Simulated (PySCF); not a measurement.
Gas-phase reaction: C2F6 = 2 CF + 4 F

Energies from PySCF (xtb for GFN2), thermal terms from the rigid-rotor harmonic-oscillator model, ideal gas at 1 bar. † marks an energy on the PBE0/def2-TZVP geometry and frequencies; other levels use their own. MP2 freezes the core. Open shells (unrestricted): CF (multiplicity 2), F (multiplicity 2); the rest are closed-shell singlets. GFN2 has no spin-polarisation term. Spin-orbit splitting is ignored; it lowers the true energy and changes the entropy of CF, F. MP2 isn't extrapolated to the basis-set limit.

MP2/def2-SVP† gives ΔH°(298 K) = 2207 kJ.

What do GFN2-xTB, r2SCAN/def2-TZVP†, M06-2X/def2-TZVP† give?

GFN2-xTB: 2279 kJ; r2SCAN/def2-TZVP†: 2180 kJ; M06-2X/def2-TZVP†: 2176 kJ. For scale, ΔH°(298 K) is 2207 kJ at this level, 2161 kJ at ωB97M-V/def2-TZVP†, and runs from 1456 to 2706 kJ over the 19 levels computed.
